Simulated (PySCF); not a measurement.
Gas-phase reaction: 2 HCOOH + 3 CH4 → 4 H2O + C5H8 (cyclic)

Method: PySCF energies (xtb for GFN2) plus ideal-gas RRHO corrections (1 bar). The comparison is the NASA 1993 polynomial table, which mixes measured and estimated data. † marks an energy on the PBE0/def2-TZVP geometry and frequencies; other levels use their own. All species are closed-shell singlets. The table's entry may be an old estimate for C5H8 (cyclic) (not checked at source).

GFN2-xTB gives ΔH°(298 K) = 123.2 kJ.

What does HF/def2-TZVP† give, and where does the table lie?

HF/def2-TZVP†: 150.6 kJ. Table: 47.5 kJ.
